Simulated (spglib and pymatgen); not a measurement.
Simulated powder pattern, Cu Kα1, λ = 1.54056 Å (kinematic, ideal powder, no thermal factors, no anomalous dispersion; the 14 strongest lines at most, above 1 %, up to 2θ = 90°):

```
2θ (°)  I/Imax (%)
------  ----------
14.02           15
20.08           46
28.40           45
30.28          100
38.12           71
39.27           63
40.50           45
43.46           13
48.22           21
55.01           24
56.83           33
64.09           23
69.66           23
71.95           15
```

Problem. Which structure gives this pattern?
(A) Sr2In4Au3, P-62m (No. 189), a = b = 15.0677 Å, c = 4.6159 Å, α = β = 90.00°, γ = 120.00°
(B) Sr21In8Pb7, Fm-3m (No. 225), a = b = c = 17.6990 Å, α = β = γ = 90.00°
(C) Sr2In4Pt3, P-62m (No. 189), a = b = 14.7280 Å, c = 4.5531 Å, α = β = 90.00°, γ = 120.00°
(D) SrIn3Hg, I4mm (No. 107), a = b = 4.7172 Å, c = 12.6209 Å, α = β = γ = 90.00°

Solution. D, SrIn3Hg, I4mm (No. 107), a = b = 4.7172 Å, c = 12.6209 Å, α = β = γ = 90.00°

Other candidates: Sr2In4Pt3, DFT-relaxed, Materials Project mp-21718; Sr2In4Au3, DFT-relaxed, Materials Project mp-1209343; Sr21In8Pb7, DFT-relaxed, Materials Project mp-642281.

Structure: Materials Project mp-1218256, relaxed with DFT. By spglib and pymatgen, symprec 0.01 Å.
